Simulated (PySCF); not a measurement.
Gas-phase reaction: B + 3 NH2 = H2BNH2 + N2H2

Computed with PySCF and rigid-rotor harmonic-oscillator thermochemistry at 1 bar. † marks an energy on the PBE0/def2-TZVP geometry and frequencies. CCSD(T) freezes the core. Open shells (unrestricted): B (multiplicity 2, electronic degeneracy 6), NH2 (multiplicity 2); the rest are closed-shell singlets. Spin-orbit splitting is ignored; it lowers the true energy and changes the entropy of B. B3LYP is the form with VWN-RPA correlation. H2BNH2: computed as isolated molecules; such fragments, hydroxides, amides, oligomers or adducts are transient or little studied in the gas. CCSD(T) isn't extrapolated to the basis-set limit; its ΔH°(298 K) is -1006.3 kJ in def2-SVP and -981.1 kJ in def2-TZVPP. The harmonic model lacks anharmonicity and excited electronic states, which grow with temperature; levels with a mode under 35 cm⁻¹ are left out.

ΔH° and ΔS° at 298 K: B3LYP/def2-TZVP† -998 kJ, -291 J/K; CCSD(T)/def2-SVP† -1006 kJ, -291 J/K; CCSD(T)/def2-TZVPP† -981 kJ, -291 J/K; HF/def2-TZVP† -695 kJ, -291 J/K.

### Question
With the heat capacities included, give log10 K (1 bar) at 600, 800, 1000, 1200, 2000 K from B3LYP/def2-TZVP†, CCSD(T)/def2-SVP†, CCSD(T)/def2-TZVPP†, HF/def2-TZVP†.

### Answer
| T (K) | B3LYP/def2-TZVP† | CCSD(T)/def2-SVP† | CCSD(T)/def2-TZVPP† | HF/def2-TZVP† |
|---|---|---|---|---|
| 600 | 71.4 | 72.1 | 69.9 | 45.0 |
| 800 | 49.5 | 50.0 | 48.4 | 29.7 |
| 1000 | 36.4 | 36.8 | 35.5 | 20.5 |
| 1200 | 27.6 | 28.0 | 26.9 | 14.4 |
| 2000 | 10.3 | 10.5 | 9.8 | 2.3 |
